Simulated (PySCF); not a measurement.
Gas-phase reaction: 6 MoOF₄ ⇌ Mo₂O₆ + 4 MoF₆

Energies from PySCF, thermal terms from the rigid-rotor harmonic-oscillator model, ideal gas at 1 bar. † marks an energy on the PBE0/def2-TZVP geometry and frequencies; other levels use their own. MP2 and CCSD(T) freeze the core. All species are closed-shell singlets. B3LYP is the form with VWN-RPA correlation. Mo: scalar-relativistic def2 core potential, no spin-orbit coupling. MP2 isn't extrapolated to the basis-set limit. CCSD(T) isn't extrapolated to the basis-set limit. Warning, large T1 diagnostic: Mo₂O₆, MoF₆, MoOF₄ (CCSD(T)/def2-SVP†).

```json
[
 {"level": "B3LYP/def2-TZVP†", "ΔH°(298 K), kJ": "423"},
 {"level": "BLYP/def2-TZVP†", "ΔH°(298 K), kJ": "…"},
 {"level": "CCSD(T)/def2-SVP†", "ΔH°(298 K), kJ": "500"},
 {"level": "M06-2X/def2-TZVP†", "ΔH°(298 K), kJ": "…"},
 {"level": "MP2/def2-SVP†", "ΔH°(298 K), kJ": "…"},
 {"level": "MP2/def2-TZVPP†", "ΔH°(298 K), kJ": "523"},
 {"level": "PBE/def2-SVP", "ΔH°(298 K), kJ": "332"},
 {"level": "PBE0/def2-SVP†", "ΔH°(298 K), kJ": "412"},
 {"level": "LDA/def2-TZVP†", "ΔH°(298 K), kJ": "…"},
 {"level": "ωB97M-V/def2-TZVP†", "ΔH°(298 K), kJ": "430"},
 {"level": "ωB97X-V/def2-TZVP†", "ΔH°(298 K), kJ": "436"}
]
```

Problem. Some entries are withheld; supply them.

Solution. 
- BLYP/def2-TZVP†, ΔH°(298 K), kJ: 383
- M06-2X/def2-TZVP†, ΔH°(298 K), kJ: 492
- MP2/def2-SVP†, ΔH°(298 K), kJ: 570
- LDA/def2-TZVP†, ΔH°(298 K), kJ: 256
